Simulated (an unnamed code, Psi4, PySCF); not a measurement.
System: C$_{2}$H$_{2}$ClF$_{3}$, charge 0, multiplicity 1. SMILES: FC(F)(F)CCl
Structure (B3LYP-D3(BJ)/def2-TZVP (unnamed code) minimum search):
```
C
F 1 1.3404
F 1 1.3404 2 107.98
F 1 1.3512 2 107.61 3 -115.90
C 1 1.5161 2 112.41 3 124.57
H 5 1.0865 1 108.64 2 59.01
H 5 1.0865 6 110.20 1 -118.91
Cl 5 1.7801 6 108.69 7 -119.02
```
Charge 0, spin multiplicity 1.

Quantity: vertical triplet-singlet gap, E(triplet) - E(singlet), in eV. Conventions: non-relativistic; open shells spin-unrestricted; no dispersion term unless named; no spin-orbit coupling; 6-311+G** with 5d, 6d on Na to Ar in the unnamed code; six Cartesian d functions in 6-31G* and its kin unless marked 5d; each state is the SCF solution reached for its charge and spin. Ab initio and DFT rows: single points at B3LYP-D3(BJ) geometries (unnamed code). Levels can end on unlike triplets.

| level | program | vertical triplet-singlet gap, E(triplet) - E(singlet) (eV) |
|---|---|---|
| HF/6-31G* | unnamed code | 6.68 |
| PBE/6-311+G** | unnamed code | 6.47 |
| B3LYP/STO-3G | unnamed code | 7.75 |
| B3LYP/6-31G* | unnamed code | 6.82 |
| M06-2X/6-31G* (5d) | PySCF | 7.04 |
| wB97X-D/6-31G* | Psi4 | 7.07 |
| PBE/def2-TZVPD | unnamed code | 6.31 |
| B3LYP/def2-TZVPD | unnamed code | 6.48 |
| PBE0/def2-TZVPD | unnamed code | 6.47 |

No value to compare with is used here. The 6 habitual levels span 6.47 (PBE/6-311+G**) to 7.75 eV (B3LYP/STO-3G); PBE/def2-TZVPD gives 6.31.

The levels are drawn from those run, B3LYP/6-31G* more often than the rest, none by its result; left out are runs that failed, that the program found above a lower state of the same kind, or whose <S^2> lies over 0.5 above the pure value.
